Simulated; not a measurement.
The pair A = AsH3 (SMILES [AsH3]) (first 4 atoms), B = CH3I (SMILES CI); geometry from B3LYP-D3(BJ)/def2-TZVP.
(charge 0, multiplicity 1):
| atom | x (Å) | y (Å) | z (Å) |
|---|---|---|---|
| As | -0.0228 | -0.3407 | 0.7517 |
| H | -0.5062 | -1.7823 | 0.8239 |
| H | 0.1351 | -0.3973 | -0.7660 |
| H | -1.4411 | 0.2030 | 0.6528 |
| C | 0.9532 | 0.3659 | 4.5660 |
| I | -1.0257 | -0.4909 | 4.5755 |
| H | 1.2548 | 0.4465 | 3.5277 |
| H | 0.8870 | 1.3373 | 5.0421 |
| H | 1.5983 | -0.3056 | 5.1207 |

Correlated levels freeze the cores. Filled d and f shells under p-block atoms count as core. MP2 and its Hartree–Fock in def2-QZVPPD are density fitted.

Codes used: unnamed code (Gaussian basis) for Hartree–Fock, density functionals and correlated methods. Each number belongs to the level named beside it. In def2 rows elements past Kr take small-core potentials, without spin–orbit coupling.

The counterpoise-corrected interaction energy is E(AB) − E(A in the pair's basis) − E(B in the pair's basis). Total energies (hartree):

```csv
level,AB,A in the pair's basis,B in the pair's basis
HF/def2-TZVPPD,-2572.2209520,-2235.9319581,-336.2901454
MP2/def2-TZVPPD,-2572.7086591,-2236.0903168,-336.6152349
HF/def2-QZVPPD,-2572.2690521,-2235.9770613,-336.2931575
MP2/def2-QZVPPD,-2572.7962362,-2236.1456617,-336.6470510
CCSD(T)/def2-TZVPPD,-2572.7838808,-2236.1232130,-336.6581364
```

Work out the counterpoise-corrected interaction energy at the basis-set limit: extrapolate the MP2 correlation part as X⁻³, take Hartree–Fock from the larger set, and add the CCSD(T) − MP2 difference of def2-TZVPPD.


1. Differences (1 hartree = 627.509 kcal/mol): HF/def2-TZVPPD 0.723; MP2/def2-TZVPPD -1.950; HF/def2-QZVPPD 0.732; MP2/def2-QZVPPD -2.211; CCSD(T)/def2-TZVPPD -1.588.
2. Correlation parts, MP2 less HF: -2.672 in def2-TZVPPD (X = 3), -2.943 in def2-QZVPPD (X = 4).
3. Limit (4³·(-2.943) − 3³·(-2.672))/(4³ − 3³) = -3.141; with HF/def2-QZVPPD it gives -2.409.
4. CCSD(T) less MP2 in def2-TZVPPD: 0.361.
Result: -2.05 kcal/mol, against -1.95 at MP2/def2-TZVPPD. It is an estimate of this method's limit, not of the exact value.

The program is an electronic-structure code.
